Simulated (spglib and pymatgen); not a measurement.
K(IrO2)4: tetragonal, a = 10.0881 Å, b = 10.0881 Å, c = 3.2134 Å, α = 90.00°, β = 90.00°, γ = 90.00°.

Problem. Compute d for (3 0 -2) and (3 -2 -1) and their interplanar angle.

Solution. d(3 0 -2) = 1.450 Å, d(3 -2 -1) = 2.110 Å, angle between normals 30.3°; both lie in the zone [-4 -3 -6].

Problem. Compute d for (1 -1 2) and (-1 3 1) and their interplanar angle.

Solution. d(1 -1 2) = 1.567 Å, d(-1 3 1) = 2.264 Å, angle between normals 56.8°; both lie in the zone [-7 -3 2].

Problem. Compute d for (0 3 -2) and (3 -2 3) and their interplanar angle.

Solution. d(0 3 -2) = 1.450 Å, d(3 -2 3) = 1.000 Å, angle between normals 158.1°; both lie in the zone [5 -6 -9].

Coordinates from mp-1103777 of the Materials Project (computed, not measured). Analysis: spglib and pymatgen, 0.01 Å.
